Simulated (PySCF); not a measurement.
Gas-phase reaction: Sn(OH)₂ + 3 SnCl₂ = Sn₂O₂ + 2 SnHCl₃

Energies from PySCF (xtb for GFN2), thermal terms from the rigid-rotor harmonic-oscillator model, ideal gas at 1 bar. † marks an energy on the PBE0/def2-TZVP geometry and frequencies; other levels use their own. MP2 and CCSD(T) freeze the core. All species are closed-shell singlets. B3LYP is the form with VWN-RPA correlation. Sn: scalar-relativistic def2 core potential, no spin-orbit coupling. Sn(OH)₂, Sn₂O₂, SnHCl₃: computed as isolated molecules; such fragments, hydroxides, amides, oligomers or adducts are transient or little studied in the gas. MP2 isn't extrapolated to the basis-set limit; its ΔH°(298 K) is 5.3 kJ in def2-SVP and 54.7 kJ in def2-TZVPP. CCSD(T) isn't extrapolated to the basis-set limit; its ΔH°(298 K) is 41.9 kJ in def2-SVP and 56.6 kJ in def2-TZVPP. The harmonic model lacks anharmonicity and excited electronic states, which grow with temperature; levels with a mode under 35 cm⁻¹ are left out. Internal rotation in Sn(OH)₂ is treated as a harmonic vibration of one conformer, which makes the entropy rough. Soft modes under 120 cm⁻¹ make the harmonic entropy rough for SnCl₂, SnHCl₃. Warning, large T1 diagnostic: Sn₂O₂ (CCSD(T)/def2-TZVPP†).

| level | ΔE electronic, kJ | ΔH°(298 K), kJ | ΔS°(298 K), J/K | ΔG°(800 K), kJ |
|---|---|---|---|---|
| B3LYP/def2-TZVP† | 170 | 156 | -208 | 319 |
| CCSD(T)/def2-SVP† | 55 | 42 | -208 | 205 |
| CCSD(T)/def2-TZVPP† | 70 | 57 | -208 | 220 |
| GFN2-xTB | 558 | 536 | -190 | 683 |
| MP2/def2-TZVPP† | 68 | 55 | -208 | 218 |
| PBE0/def2-QZVP† | 122 | 108 | -208 | 271 |
| PBE0/def2-SVP† | 126 | 113 | -208 | 276 |
ΔH° is lowest at CCSD(T)/def2-SVP† and highest at GFN2-xTB. No reference value is set beside these.
